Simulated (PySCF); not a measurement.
Gas-phase reaction: S₆ + 3 H₂ → 3 H₂S₂

Energies from PySCF, thermal terms from the rigid-rotor harmonic-oscillator model, ideal gas at 1 bar. † marks an energy on the PBE0/def2-TZVP geometry and frequencies; other levels use their own. MP2 freezes the core. 6-31G* has spherical d functions here. All species are closed-shell singlets. B3LYP is the form with VWN-RPA correlation. MP2 isn't extrapolated to the basis-set limit.

```csv
level,"ΔH°(298 K), kJ"
B3LYP/def2-TZVP†,-79
HF/6-31G*,?
MP2/def2-TZVPP†,?
PBE0/def2-QZVP†,-72
ωB97M-V/def2-TZVP†,-70
```

**Question.** Some entries are withheld; supply them.

**Answer.** 
- HF/6-31G*, ΔH°(298 K), kJ: -215
- MP2/def2-TZVPP†, ΔH°(298 K), kJ: -50
